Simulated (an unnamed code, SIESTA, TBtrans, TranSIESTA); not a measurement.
# Self-consistent current against the zero-bias estimate: atomic chains with a guest or a stretched bond

Is it enough to integrate the zero-bias transmission over the bias window, or must the potential be solved again at each voltage?

How it was computed: SIESTA 5.4.2 with TranSIESTA and TBtrans: numerical atomic orbitals, PseudoDojo norm-conserving files converted to PSML, energy shift 0.01 Ry unless named, half-infinite leads by self-energies, 300 K. The conductance is the thermal mean of T(E) in units of G0 = 2e²/h for one cell. The bias was raised in steps, each from the density of the step before; the estimate integrates the zero-bias T(E) between Fermi functions at ±V/2. Currents hold both spins. Functional and basis are listed by row.

Results:

```tsv
row	junction	level	relaxed	T(E_F) / channels	G (G0)	bias (V)	current, self-consistent	current, fixed T(E)	ratio
1	Ag chain with one Al atom in line	PBEsol, SZP	yes	0.89	0.888	1.00	53.1 μA	68.3 μA	0.777
2	Si chain with one bond drawn out by 0.5 Å	PBE, DZP	no	0.70	2.09	0.700	108 μA	112 μA	0.958
3	W chain with an S atom bridging one bond	PBEsol, DZP	yes	0.70	4.17	1.50	422 μA	471 μA	0.894
4	C2 in line between two Pb chains	LDA, SZP	yes	0.49	1.47	1.50	69.4 μA	150 μA	0.463
5	C8 chain between two Si chains	PBE, SZP	no	0.48	1.43	1.20	116 μA	129 μA	0.897
6	Na chain with one bond drawn out by 2.0 Å	LDA, DZP	no	0.47	0.466	1.50	37.5 μA	47.8 μA	0.786
7	In chain with an S atom on top of one atom	PBE, DZP	no	0.36	1.09	1.00	78.3 μA	79.5 μA	0.985
8	Fe chain with one bond drawn out by 2.0 Å	LDA, DZP	no	0.17	0.417	−0.900	−29.6 μA	−29.4 μA	1.01
9	BN in line between two Ru chains	PBE, DZP	yes	0.15	0.906	1.20	85.6 μA	84.7 μA	1.01
10	Pt chain with one bond drawn out by 2.0 Å	LDA, DZP	no	0.046	0.183	0.700	9.39 μA	9.80 μA	0.959
```

**Answer.** At the last voltage that each sweep reached, the one shown, the fixed zero-bias T(E) gives the self-consistent current within 10 % for 5 of the 10 junctions; the ratios run from 0.463 to 1.01. It misses most for row 4 (C2 in line between two Pb chains), where the self-consistent current is 0.463 times the estimate. The ratio is under 0.95 in 5 rows and over 1.05 in 0. Two things that the fixed curve leaves out can lower the current: the leads' bands slide against each other under bias and overlap less, and the bridge's levels move with the potential; they were not told apart here. Plain Ohm's law, I = G V, can be checked by hand: row 1 gives 0.888 × 77.48 µS × 1.00 V = 68.8 μA against 53.1 μA; over all rows the current is 0.406 to 1.02 times that.

Caveats: Levels and top voltages differ between rows. Row 8 is spin-polarised from a ferromagnetic start (T and channels are means of the spins), the others not, though low-coordinated Pt, Ru and W can carry moments. Sweeps over 0.15 electron out of balance at that voltage are left out. Ratios at lower voltages can lie on the other side of 1; relaxations ran at DZP. No spin-orbit coupling; semilocal levels. Transport is coherent: no heating, no vibrations, atoms held under bias. Of the 420 sessions of this class, the number left out whole is 136, for an early edition of the runs, faulty files, no convergence, a gapped lead or one at a band edge, G over 15 % from T(E_F), a Fermi level near vacuum, forces over 9 eV/Å or a relaxation far from its end, over 0.1 electron out of balance, couplings past the next layer or a poor join to the electrodes, a rerun that disagreed, or no guest. 63 sessions, partly the same, have records that are kept apart from joined tables.

Measured cost of this study's runs, whether or not they are used above, on shared hosts:

| program | run | level | formula | atoms | k-mesh | basis | transverse mesh | hardware | runs | wall time |
| --- | --- | --- | --- | --- | --- | --- | --- | --- | --- | --- |
| SIESTA | relaxation | PBEsol | AlAg10 | 11 | 1×1×4 | DZP | – | 2 MPI ranks of Arm Neoverse V1 | 1 | 48 s |
| SIESTA | SCF | PBEsol | Ag | 3 | 1×1×2 | SZP | 1×1 | 2 MPI ranks of Arm Neoverse V1 | 1 | 6.5 s |
| TranSIESTA | SCF | PBEsol | AlAg10 | 11 | 1×1×2 | SZP | 1×1 | 2 MPI ranks of Arm Neoverse V1 | 2 | 25 to 34 s each |
| TBtrans | transmission | PBEsol | AlAg10 | 11 | 1×1×2 | SZP | 1×1 | 2 MPI ranks of Arm Neoverse V1 | 6 | 1.3 s each |
| SIESTA | SCF | PBE | Si | 4 | 1×1×2 | DZP; SZP | 1×1 | 2 MPI ranks of Arm Neoverse V1 | 2 | 4.5 to 4.6 s each |
| TranSIESTA | SCF | PBE | Si; Si3C2 | 12 to 20 | 1×1×2 | DZP; SZP | 1×1 | 2 MPI ranks of Arm Neoverse V1 | 4 | 19 to 39 s each |
| TBtrans | transmission | PBE | Si; Si3C2 | 12 to 20 | 1×1×2 | DZP; SZP | 1×1 | 2 MPI ranks of Arm Neoverse V1 | 10 | 1.2 to 2 s each |
| SIESTA | relaxation | PBEsol | W12S | 13 | 1×1×4 | DZP | – | 4 MPI ranks of Arm Neoverse V2 | 1 | 3 min |
| SIESTA | SCF | PBEsol | W | 4 | 1×1×2 | DZP | 1×1 | 4 MPI ranks of Arm Neoverse V2 | 1 | 4.2 s |
| TranSIESTA | SCF | PBEsol | W12S | 13 | 1×1×2 | DZP | 1×1 | 4 MPI ranks of Arm Neoverse V2 | 2 | 19 to 24 s each |
| TBtrans | transmission | PBEsol | W12S | 13 | 1×1×2 | DZP | 1×1 | 4 MPI ranks of Arm Neoverse V2 | 7 | 2.7 to 2.8 s each |
| SIESTA | relaxation | LDA | Pb5C | 12 | 1×1×3 | DZP | – | 4 MPI ranks of Arm Neoverse V1 | 1 | 48 s |
| SIESTA | SCF | LDA | Pb | 3 | 1×1×2 | SZP | 1×1 | 4 MPI ranks of Arm Neoverse V1 | 1 | 2.4 s |
| TranSIESTA | SCF | LDA | Pb5C | 12 | 1×1×2 | SZP | 1×1 | 4 MPI ranks of Arm Neoverse V1 | 2 | 10 to 12 s each |
| TBtrans | transmission | LDA | Pb5C | 12 | 1×1×2 | SZP | 1×1 | 4 MPI ranks of Arm Neoverse V1 | 7 | 1.1 s each |
| SIESTA | SCF | LDA | Na; Pt | 3 to 4 | 1×1×2 | DZP | 1×1 | 4 MPI ranks of Arm Neoverse V2 | 2 | 2.2 to 2.5 s each |
| TranSIESTA | SCF | LDA | Na; Pt | 10 to 12 | 1×1×2 | DZP | 1×1 | 4 MPI ranks of Arm Neoverse V2 | 4 | 9.8 to 13 s each |
| TBtrans | transmission | LDA | Na; Pt | 10 to 12 | 1×1×2 | DZP | 1×1 | 4 MPI ranks of Arm Neoverse V2 | 12 | 0.69 to 2.5 s each |
| SIESTA | SCF | PBE | In | 3 | 1×1×2 | DZP | 1×1 | 4 MPI ranks of Arm Neoverse V2 | 1 | 3.6 s |
| TranSIESTA | SCF | PBE | In11S | 12 | 1×1×2 | DZP | 1×1 | 4 MPI ranks of Arm Neoverse V2 | 2 | 17 to 27 s each |
| TBtrans | transmission | PBE | In11S | 12 | 1×1×2 | DZP | 1×1 | 4 MPI ranks of Arm Neoverse V2 | 6 | 1.4 s each |
| SIESTA | SCF | LDA, spin-polarised | Fe | 4 | 1×1×2 | DZP | 1×1 | 4 MPI ranks of Arm Neoverse V2 | 1 | 3.5 s |
| TranSIESTA | SCF | LDA, spin-polarised | Fe | 12 | 1×1×2 | DZP | 1×1 | 4 MPI ranks of Arm Neoverse V2 | 2 | 23 s each |
| TBtrans | transmission | LDA, spin-polarised | Fe | 12 | 1×1×2 | DZP | 1×1 | 4 MPI ranks of Arm Neoverse V2 | 4 | 4.2 s each |
| SIESTA | relaxation | PBE | BRu12N | 14 | 1×1×4 | DZP | – | 4 MPI ranks of Arm Neoverse V1 | 1 | 3.1 min |
| SIESTA | SCF | PBE | Ru | 4 | 1×1×2 | DZP | 1×1 | 4 MPI ranks of Arm Neoverse V1 | 1 | 5.4 s |
| TranSIESTA | SCF | PBE | BRu12N | 14 | 1×1×2 | DZP | 1×1 | 4 MPI ranks of Arm Neoverse V1 | 2 | 47 to 52 s each |
| TBtrans | transmission | PBE | BRu12N | 14 | 1×1×2 | DZP | 1×1 | 4 MPI ranks of Arm Neoverse V1 | 5 | 2.8 s each |

Each time is that of one step. Some steps read the files of earlier runs, which need not all be listed here.

[Logs are printed without paths, hosts, clocks, repeated set-up lines and the standing remarks that a program may print on its own settings, such as how far it seeks lower states.]
